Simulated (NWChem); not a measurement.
# CH$_{3}$ClO$_{3}$Si; SMILES O[Si]1(Cl)OCO1

```xyz
9

O      1.9008    -0.4487     0.0000
Si     0.3043    -0.0397     0.0000
Cl    -0.6832    -1.8297     0.0000
O     -0.2469     1.1128    -1.1184
C     -0.6924     1.9015     0.0000
O     -0.2469     1.1128     1.1184
H      2.5142     0.3085     0.0000
H     -0.2077     2.9048     0.0000
H     -1.8014     2.0062     0.0000
```
Atoms are numbered in this order, from 1.

Results from NWChem. Pople sets run with spherical d functions. Structure relaxed at the PBE-D3(BJ)/def2-SVP level. B3LYP is NWChem's, with the RPA form of VWN correlation. Solvent water, SMD (1 M gas to 1 M solution), gas-phase geometry. Reactions with the solvent are ignored.

### Question
Among these, which level gives the highest value of “dipole in solution (D)”?
(A) B3LYP/6-311++G**
(B) B3LYP/6-311G**
(C) B3LYP/3-21G
(D) B3LYP/STO-3G

### Answer
C, B3LYP/3-21G. Values: B3LYP/6-311++G** 3.01; B3LYP/6-311G** 3.23; B3LYP/STO-3G 3.64; B3LYP/3-21G 4.09
